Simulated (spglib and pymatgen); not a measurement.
```cif
data_Lu8O20Si4
_chemical_formula_sum 'Lu8 Si4 O20'
_space_group_name_H-M_alt 'P21/c'
_space_group_IT_number 14
_space_group_name_Hall '-P 2ybc'
_cell_length_a 8.97361
_cell_length_b 6.54426
_cell_length_c 6.55520
_cell_angle_alpha 90.000
_cell_angle_beta 100.022
_cell_angle_gamma 90.000
loop_
_atom_site_label
_atom_site_type_symbol
_atom_site_symmetry_multiplicity
_atom_site_Wyckoff_symbol
_atom_site_fract_x
_atom_site_fract_y
_atom_site_fract_z
_atom_site_occupancy
Lu1 Lu 4 e 0.46480 0.11750 0.27420 1
Lu2 Lu 4 e 0.14820 0.35820 0.00980 1
Si1 Si 4 e 0.20230 0.90130 0.01260 1
O1 O 4 e 0.39370 0.37780 0.07990 1
O2 O 4 e 0.09860 0.70010 0.00560 1
O3 O 4 e 0.38560 0.85170 0.03520 1
O4 O 4 e 0.21050 0.05980 0.21140 1
O5 O 4 e 0.14910 0.43450 0.33030 1
```

### Question
How many optical modes are there at Γ, of which symmetry, and which show in IR and Raman spectra?

### Answer
Point group 2/m, 32 atoms in the primitive cell, 96 modes. Γ = 24Ag + 24Bg + 24Au + 24Bu. Acoustic: Au + 2Bu. IR active: 23Au + 22Bu. Raman active: 24Ag + 24Bg. Silent: none. (Labels as in phonopy's character tables, standard setting.)

Structure: Materials Project mp-18195, relaxed with DFT. Analysis: spglib and pymatgen, 0.01 Å.
